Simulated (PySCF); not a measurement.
Gas-phase reaction: 2 CH3SiH2 + C2H6 = 2 ethylsilane

Energies from PySCF, thermal terms from the rigid-rotor harmonic-oscillator model, ideal gas at 1 bar. † marks an energy on the PBE0/def2-TZVP geometry and frequencies; other levels use their own. Open shells (unrestricted): CH3SiH2 (multiplicity 2); the rest are closed-shell singlets. B3LYP is the form with VWN-RPA correlation. CH3SiH2: computed as isolated molecules; such fragments, hydroxides, amides, oligomers or adducts are transient or little studied in the gas. The harmonic model lacks anharmonicity and excited electronic states, which grow with temperature; levels with a mode under 35 cm⁻¹ are left out. Internal rotation in CH3SiH2, C2H6, ethylsilane is treated as a harmonic vibration of one conformer, which makes the entropy rough.

ΔH° and ΔS° at 298 K: B3LYP/def2-TZVP† -243 kJ, -167 J/K; PBE0/def2-SVP† -253 kJ, -167 J/K; PBE0/def2-TZVP -246 kJ, -167 J/K; r2SCAN/def2-TZVP† -238 kJ, -167 J/K.

Question: With the heat capacities included, give log10 K (1 bar) at 600, 800, 1200, 1400, 2000 K from B3LYP/def2-TZVP†, PBE0/def2-SVP†, PBE0/def2-TZVP, r2SCAN/def2-TZVP†.

Answer: 
```tsv
T (K)	B3LYP/def2-TZVP†	PBE0/def2-SVP†	PBE0/def2-TZVP	r2SCAN/def2-TZVP†
600	12.4	13.3	12.7	12.0
800	7.2	7.8	7.4	6.9
1200	2.1	2.5	2.2	1.8
1400	0.6	1.0	0.7	0.4
2000	-1.9	-1.6	-1.8	-2.0
```
